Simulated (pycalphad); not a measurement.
CALPHAD calculation (pycalphad, COST 507 light-alloy database (1999)), 1 atm. The data set is of 1999 and partly superseded. Not assessed as a whole: an extrapolation from subsystems, which can miss ternary compounds. Kinetics are ignored, which matters at the lower temperatures.

## Al-19.54Cu-2.682Mg-0.7302Zn (wt.%): equilibrium cooling sequence

```csv
T (°C),phases above,phases below
588.1,LIQUID,FCC_A1 + LIQUID
524.2,FCC_A1 + LIQUID,ALCU_THETA + FCC_A1 + LIQUID
499.1,ALCU_THETA + FCC_A1 + LIQUID,ALCU_THETA + FCC_A1 + LIQUID + SPHASE
497.4,ALCU_THETA + FCC_A1 + LIQUID + SPHASE,ALCU_THETA + FCC_A1 + SPHASE
183.7,ALCU_THETA + FCC_A1 + SPHASE,ALCU_THETA + FCC_A1 + LAVES_C14 + SPHASE
```

Changes were sought between steps of 40 K, so a narrower field can be missed.

Database names, with the compositions (at.%) that they take in these runs: ALCU_THETA: Al 67 Cu 32; SPHASE: Al 50 Cu 25 Mg 25; LAVES_C14: Zn 60-63 Mg 33 Al 3 Cu 1. FCC_A1 is fcc.
